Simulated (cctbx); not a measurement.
# Diagnosing a refinement

Cell a = 6.8050 Å, b = 3.5610 Å, c = 6.8980 Å, α = 90.00°, β = 119.18°, γ = 90.00°; space group C2/m (no. 12).

The data are simulated with cctbx, not measured: Ag Kα, λ = 0.56087 Å, to d = 0.6 Å, 80 % of the full sphere, strongest reflection 70000 counts, noise from counting, a 2 % proportional error and a noise floor of 8 counts (s.d.); no absorption.

An anisotropic refinement with weights 1/σ² prints:

```text
Rint 0.015, 399 unique reflections to 0.60 A
cycle     R1     wR2    GooF  max shift (A)
   1  0.5462  0.7662  40.218   0.00000
final R1 0.5462 wR2 0.7662 GooF 40.218  parameters 8  data/parameter 49.9
atom        x        y        z      Ueq    occ   su(xyz)  su(Uiso or U11)
Cu1    0.00000  0.00000  0.00000   0.0046  1.000  0.00000  0.0550
Ni1    0.00000  0.00000  0.50000   0.0031  1.000  0.00000  0.0539
difference map: max 130.22 min -19.95 rms 7.54
Q1    0.0000  0.0000  0.0000    2  130.22  0.00 A from Cu1
Q2    0.0000  0.0000  0.5000    2   83.46  0.00 A from Ni1
Q3    0.0720  0.5000  0.2696    4   83.44  2.45 A from Cu1
Q4    0.0754  0.5000  0.7730    4   81.53  2.46 A from Ni1
Q5    0.1366  0.0000  0.5830    4   19.75  0.82 A from Ni1
Q6    0.1138  0.0000  0.4856    4   16.86  0.83 A from Ni1
```

**Question.** Can this result stand? If not, what is the likely fault?

Mend it. The fault: an atom left out, S at (0.9258, 1/2, 0.7286). Against the right model at the same level, R1 goes from 0.0076 to 0.5462 and GooF from 0.96 to 40.22 and the top difference peak, 130.2 e/Å³, lies on Cu1. Q3 is the missing atom. With scattering power missing, scale and phases suffer, so peaks may also grow on the heavy atoms.

The compound is CuNiS2. The right model at the same level gives:

```text
Rint 0.015, 399 unique reflections to 0.60 A
cycle     R1     wR2    GooF  max shift (A)
   1  0.0250  0.0766   4.050   0.00029
   2  0.0076  0.0181   0.960   0.00000
final R1 0.0076 wR2 0.0181 GooF 0.960  parameters 14  data/parameter 28.5
atom        x        y        z      Ueq    occ   su(xyz)  su(Uiso or U11)
Cu1    0.00000  0.00000  0.00000   0.0045  1.000  0.00000  0.0001
Ni1    0.00000  0.00000  0.50000   0.0030  1.000  0.00000  0.0001
S1     0.92580  0.50000  0.72860   0.0043  1.000  0.00003  0.0001
difference map: max 0.43 min -0.33 rms 0.08
Q1    0.0464  0.5000  0.6234    4    0.43  1.33 A from S1
Q2    0.1029  0.0000  0.3738    4    0.30  1.36 A from Ni1
Q3    0.0198  0.5000  0.1151    4    0.27  0.95 A from S1
Q4    0.2197  0.4047  0.5543    8    0.26  1.74 A from S1
Q5    0.0000  0.2824  0.5000    4    0.24  1.01 A from Ni1
Q6    0.2500  0.2500  0.5000    4    0.24  1.69 A from S1
```

Isotropic U is held between 0.0001 and 1 Å² by the program, and listed peak heights are interpolated, so they can pass the grid's maximum.

This is a model crystal, built by substitution and not relaxed, with assumed displacement parameters.

Run times and hardware (cctbx, CuNiS2), all on 1 thread of Arm Neoverse N1, shared host:

| run | wall time |
| --- | --- |
| refinement | 0.45 s |
| refinement (altered settings) | 0.45 s |

[Middle refinement cycles are left out of these outputs.]

[Logs are printed without paths, hosts, clocks, repeated set-up lines and the standing remarks that a program may print on its own settings, such as how far it seeks lower states.]
